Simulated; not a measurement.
Worked example: relaxation of cell and atoms of Al2Pd (P1, 6 atoms in the cell).

Method: PBEsol, harder PAW files (source: dft) made with PBE (plane waves).

```
Al2Pd
1.0
    0.00000     3.66951     3.66951
    3.66951     0.00000     3.66951
    3.66951     3.66951     0.00000
Al Pd
4 2
Direct
  0.12479   0.11558   0.13352
  0.61526   0.12930   0.12068
  0.12548   0.62297   0.12110
  0.13225   0.13908   0.61906
  0.75582   0.73760   0.75312
  0.49640   0.50547   0.50252
```

Reference input (self-consistent single point, DFT, PBEsol, plane waves, harder PAW files (source: dft) made with PBE): basis.ecutwfc = 900 eV; kpoints.mp_grid.grid = 5 5 5; hamiltonian.xc = pbesol; hamiltonian.pseudopotentials = {kind: paw, source: dft}; scf.occupations.method = cold; scf.occupations.width = 0.272 eV. This run's input differs from it in these lines:

Input for the program:
```diff
@@ -13,3 +13,3 @@
 basis:
-  ecutwfc: 900.0
+  ecutwfc: 540.0
 kpoints:
@@ -21,2 +21,4 @@
   occupations: { method: cold, width: 0.272 }
+relax:
+  cell: {}
 output:
```

Output, abridged:

```
   [... SCF lines of the steps left out ...]
relax step   1: F+E_penalty+E_count = -23488.22958523 eV  Δ(F+E_penalty+E_count) = +0.000e0 eV  max|allowed force component| = 5.651e-1 eV/Å  Δτ_max = 0.0000 Å  P = -7.835 GPa  Ω = 98.822 Å³  (10 SCF iters, dr2 threshold 1.00e-7 eV, accepted)
relax step   2: F+E_penalty+E_count = -23489.00721745 eV  Δ(F+E_penalty+E_count) = -7.776e-1 eV  max|allowed force component| = 3.944e-1 eV/Å  Δτ_max = 0.0521 Å  P = +7.876 GPa  Ω = 89.852 Å³  energy of the carried Pulay correction = +7.054e-1 eV  [...]
   [... lines left out ...]
relax step  25: F+E_penalty+E_count = -23490.81255622 eV  Δ(F+E_penalty+E_count) = -7.577e-4 eV  max|allowed force component| = 1.586e-4 eV/Å  Δτ_max = 0.0001 Å  P = +0.002 GPa  Ω = 88.198 Å³  energy of the carried Pulay correction = +7.451e-4 eV  [...]
relax step  26: F+E_penalty+E_count = -23490.81145282 eV  Δ(F+E_penalty+E_count) = +1.103e-3 eV  max|allowed force component| = 1.507e-4 eV/Å  Δτ_max = 0.0000 Å  P = +0.000 GPa  Ω = 88.198 Å³  stress off target by 4.02e-2 GPa  SCF on the basis [...]
basis re-selected at this cell: Δ(F+E_penalty+E_count) = +1.103e-3 eV, ΔP = -0.002 GPa vs the last step
Stability not checked (fill_not_monotonic)
Free energy (F): -23490.811453 eV
Internal energy: -23490.832510 eV  (E = F + TS)
E sigma→0 (E₀):  -23490.818472 eV
Entropy (-TS):   0.021057 eV (3.509 meV/atom)
Fermi energy:    14.552798 eV
--- Forces (eV/Å), atoms counted from 1 ---
  atom   1  Al    -0.00006695    -0.00000167     0.00004831
   [... lines left out ...]
  cell:  # Å, volume = 88.1978 Å³
   [... lines left out ...]
    - { symbol: Al, position: [0.1250016009506245, 0.6250006081609409, -0.0494736342642888] }
    - { symbol: Al, position: [0.1249998217017782, 0.2994753446990194, 0.6250006159236522] }
    - { symbol: Pd, position: [0.6146900001097282, 0.7951035054466432, 0.7951023706156548] }
    - { symbol: Pd, position: [0.6353093134217707, 0.4548930612307168, 0.4548954748218854] }
```

The run converged. 

Summary of the result:
- Free energy E − TS (on the zero of these files) = -23490.8115 eV
- Fermi level (on the code's own zero) = 14.55 eV
- Pressure = 0.00 GPa
- Final cell = a = 5.084 Å, b = c = 4.913 Å, α = 60.00°, β = γ = 61.10°
- Final volume per atom = 14.70 Å³
- Relaxation steps = 26

The starting cell was generated: these elements placed on a structure prototype, without a prior relaxation; it need not be a known phase or ordering of this composition. Its atoms were displaced at random. Spin polarisation is off. The program's pressure includes its estimate of the finite-basis (Pulay) stress. Without the estimate this run gives -13.30 GPa. The cutoff lies below the one recommended for these files.

Cost on one core of a shared machine: roughly 10 min.
